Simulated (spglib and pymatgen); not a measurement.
**Tm2Au in Pnma**

```cif
data_Au4Tm8
_chemical_formula_sum 'Tm8 Au4'
_space_group_name_H-M_alt 'Pnma'
_space_group_IT_number 62
_space_group_name_Hall '-P 2ac 2n'
_cell_length_a 6.98468
_cell_length_b 4.86858
_cell_length_c 8.73568
_cell_angle_alpha 90.000
_cell_angle_beta 90.000
_cell_angle_gamma 90.000
loop_
_atom_site_label
_atom_site_type_symbol
_atom_site_symmetry_multiplicity
_atom_site_Wyckoff_symbol
_atom_site_fract_x
_atom_site_fract_y
_atom_site_fract_z
_atom_site_occupancy
Tm1 Tm 4 c 0.14774 0.75000 0.08119 1
Tm2 Tm 4 c 0.48704 0.25000 0.17608 1
Au1 Au 4 c 0.24310 0.75000 0.40282 1
```

Problem. Do the factor-group analysis of the Γ-point phonons.

Solution. Point group mmm, 12 atoms in the primitive cell, 36 modes. Γ = 6Ag + 3B1g + 6B2g + 3B3g + 3Au + 6B1u + 3B2u + 6B3u. Acoustic: B1u + B2u + B3u. IR active: 5B1u + 2B2u + 5B3u. Raman active: 6Ag + 3B1g + 6B2g + 3B3g. Silent: 3Au. (Labels as in phonopy's character tables, standard setting.)

Problem. State what symmetry allows for the dielectric, piezoelectric and elastic tensors.

Solution. 
```
Property                                                                                Value
------------------------  -------------------------------------------------------------------
Point group                                                                               mmm
Centre of inversion                                                                       yes
Chiral (Sohncke) group                                                                     no
Spontaneous polarisation                                                            forbidden
Dielectric tensor                                       3 independent; non-zero ε11, ε22, ε33
Piezoelectric tensor                                                                 all zero
Elastic tensor            9 independent; non-zero C11, C12, C13, C22, C23, C33, C44, C55, C66
```

(Cartesian frame: a along x, b in the xy plane; Voigt indices.)

Structure: Materials Project mp-1095690, relaxed with DFT. By spglib and pymatgen, symprec 0.01 Å.
